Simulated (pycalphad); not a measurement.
All values are pycalphad results on the COST 507 light-alloy database (1999) (1 atm), not direct measurements. The data set is of 1999 and partly superseded. Amounts are mole fractions of atoms. Kinetics are ignored, which matters at the lower temperatures.

Problem. Give the equilibrium state of Zn-0.24Cu (at.%) at 310 K.

Solution. 
```
T = 310.00 K, P = 101325 Pa, N = 1 mol of atoms
G = -12992 J/mol, H = 246 J/mol, S = 42.70 J/(mol K)  (SER reference)
chemical potentials (J/mol): Zn -12914, Cu -45402
phase             fraction      x(Zn)      x(Cu)
HCP_ZN              0.9903     0.9991   0.000913
HCP_A3              0.0097     0.8459     0.1541
```

HCP_A3 is hcp; HCP_ZN is hcp (Zn). In Cu-Zn the hcp model also describes the ε phase near CuZn₄.
